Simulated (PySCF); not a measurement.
Gas-phase reaction: SiH3F + 4 SiF2(OH)2 → 2 SiF3 + 3 SiHF + 4 H2O2

Energies from PySCF, thermal terms from the rigid-rotor harmonic-oscillator model, ideal gas at 1 bar. † marks an energy on the PBE0/def2-TZVP geometry and frequencies. CCSD(T) freezes the core. Open shells (unrestricted): SiF3 (multiplicity 2); the rest are closed-shell singlets. B3LYP is the form with VWN-RPA correlation. SiF2(OH)2, SiHF: computed as isolated molecules; such fragments, hydroxides, amides, oligomers or adducts are transient or little studied in the gas. CCSD(T) isn't extrapolated to the basis-set limit.

B3LYP/def2-TZVP† gives ΔH°(298 K) = 3128 kJ.

What do ωB97X-V/def2-TZVP†, CCSD(T)/def2-SVP†, LDA/def2-TZVP† give?

ωB97X-V/def2-TZVP†: 3242 kJ; CCSD(T)/def2-SVP†: 3067 kJ; LDA/def2-TZVP†: 3272 kJ. For scale, ΔH°(298 K) is 3128 kJ at this level, 3237 kJ at ωB97M-V/def2-TZVP†, and runs from 2931 to 3391 kJ over the 20 levels computed.
